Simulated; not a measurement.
Reaction: C4H6 (SMILES C(=C=C)C) → C4H6 (SMILES C1=C(C)C1)
Each species at its own B3LYP-D3(BJ)/def2-TZVP minimum.

Quantity: isomerisation energy (0 K, harmonic B3LYP-D3(BJ) zero-point energies), in kcal/mol. Radicals and triplets start from unrestricted determinants; spin-orbit coupling is neglected. CBS(X,Y): correlation extrapolated as X^-3, Hartree-Fock from the larger set. A bracket is a step between two methods taken in the basis named. Functionals run without relativity, which enters their misses. 'core' is core correlation in cc-pwCVTZ, 'X2C' scalar relativity in cc-pVTZ-DK, both at CCSD(T).

CCSD(T)/CBS(cc-pVTZ,cc-pVQZ) + [CCSDT(Q) - CCSD(T)]/cc-pVDZ + core + X2C gives 18.8 kcal/mol.

**Question.** What does PBE/def2-TZVPD give here, and how do the other levels compare?

**Answer.** PBE gives 18.0 kcal/mol, 0.8 kcal/mol below it. Differences of the others: r2SCAN/def2-TZVPD 0.2; B3LYP/def2-TZVPD 2.8; PBE0/def2-TZVPD -2.3; wB97M-V/def2-TZVPD -0.7; CCSD(T)/CBS(cc-pVTZ,cc-pVQZ) + core + X2C -0.2 kcal/mol. Nearer than PBE: r2SCAN/def2-TZVPD, wB97M-V/def2-TZVPD, CCSD(T)/CBS(cc-pVTZ,cc-pVQZ) + core + X2C.
